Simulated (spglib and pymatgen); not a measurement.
Space group Fm-3m (No. 225); a = 10.388 Å, b = 10.388 Å, c = 10.388 Å, α = 90.00°, β = 90.00°, γ = 90.00°

| atom | site | symmetry | x | y | z |
|---|---|---|---|---|---|
| Cr | 8c | -43m | 0.2500 | 0.2500 | 0.2500 |
| Co | 4a | m-3m | 0.0000 | 0.0000 | 0.0000 |
| Co | 32f | .3m | 0.3795 | 0.3795 | 0.3795 |
| Co | 48h | m.m2 | 0.0000 | 0.1694 | 0.1694 |
| B | 24e | 4m.m | 0.0000 | 0.0000 | 0.2752 |

Primitive lattice vectors (Å):
```
0.0000  5.1942  5.1942
5.1942  0.0000  5.1942
5.1942  5.1942  0.0000
```

Task: Compute the reciprocal basis b1, b2, b3 (a_i·b_j = 2π δ_ij).

Result: rows in 1/Å:
```
-0.6048   0.6048   0.6048
 0.6048  -0.6048   0.6048
 0.6048   0.6048  -0.6048
```

Zone volume 0.8850 Å⁻³.

Task: How many irreducible k-points remain of a Γ-centred 7×7×7 mesh, with time reversal?

Result: 20 of 343.

The structure is the DFT-relaxed one (GGA, GGA+U or r2SCAN) of Materials Project entry mp-542727. By spglib and pymatgen, symprec 0.01 Å.
